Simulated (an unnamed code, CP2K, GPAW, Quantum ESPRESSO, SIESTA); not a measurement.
## One structure in several programs: SrSi2Ag2 (P1, 5 atoms in the cell)

Self-consistent single point.

```
CELL_PARAMETERS angstrom
     -2.19176     2.19176     5.25626
      2.19176    -2.19176     5.25626
      2.19176     2.19176    -5.25626
ATOMIC_POSITIONS crystal
  Sr 0.99280 0.00080 0.99900
  Si 0.62409 0.61845 0.01531
  Si 0.39872 0.39303 0.01093
  Ag 0.73510 0.24204 0.48545
  Ag 0.24928 0.74569 0.48931
```

Shared settings, as the unnamed code writes them: kpoints.mp_grid.grid = 4 4 6; scf.occupations.method = fermi_dirac; scf.occupations.width = 0.05 eV. Potentials and cutoffs stand in the table.

```
code                                                                                                                                 model  pressure (GPa)  largest force (eV/Å)       cutoff
----------------  ------------------------------------------------------------------------------------------------------------------------  --------------  --------------------  -----------
GPAW                                                                         LDA (Perdew-Wang 92), GPAW PAW datasets LDA (gpaw-data 1.0.1)           -4.79                 0.377       550 eV
unnamed                                                                                                LDA (PW92), PAW files made with PBE           -5.09                 0.364      default
Quantum ESPRESSO                                                                       LDA (PZ), GBRV 1.5 ultrasoft (LDA) pseudopotentials           -5.68                 0.361        40 Ry
CP2K                                                  LDA (Pade form), GPW, DZVP-MOLOPT-SR-GTH basis, GTH-PADE potentials (GTH_POTENTIALS)           -4.37                 0.308  grid 500 Ry
SIESTA            LDA PW92, numerical atomic orbitals DZP, PseudoDojo LDA standard norm-conserving potentials (rewritten from UPF to PSML)           -2.66                 0.574  grid 350 Ry
```

Size of the force on each atom (eV/Å): Sizes of forces hide their directions.

```json
[
 {"code": "GPAW", "Sr1": "0.210", "Si2": "0.267", "Si3": "0.377", "Ag4": "0.255", "Ag5": "0.181"},
 {"code": "unnamed code", "Sr1": "0.207", "Si2": "0.261", "Si3": "0.364", "Ag4": "0.253", "Ag5": "0.179"},
 {"code": "Quantum ESPRESSO", "Sr1": "0.209", "Si2": "0.263", "Si3": "0.361", "Ag4": "0.254", "Ag5": "0.182"},
 {"code": "CP2K", "Sr1": "0.218", "Si2": "0.280", "Si3": "0.308", "Ag4": "0.270", "Ag5": "0.190"},
 {"code": "SIESTA", "Sr1": "0.341", "Si2": "0.424", "Si3": "0.574", "Ag4": "0.311", "Ag5": "0.234"}
]
```

The spread over the programs that give each value: pressure within 3.02 GPa; largest force within 0.266 eV/Å.

CP2K and SIESTA use small atom-centred bases, whose incompleteness enters pressures, forces and empty levels differently from a plane-wave cutoff. The unnamed code's pressure is given at a fixed set of plane waves, as the other plane-wave codes print theirs. The same LDA comes in different parametrisations, which differ slightly. In the pressure, SIESTA (by 2.43) lies more than 1 GPa from the median of the plane-wave programs. In the force vectors, CP2K (by 0.141) and SIESTA (by 0.222) lie more than 0.08 eV/Å from the median of the plane-wave programs.

The starting cell comes from a database of computed structures (which also holds hypothetical and non-ambient phases and stackings), without a prior relaxation at this level. Its atoms were displaced at random from the sites of space group no. 139.

Keys are those of the unnamed code.
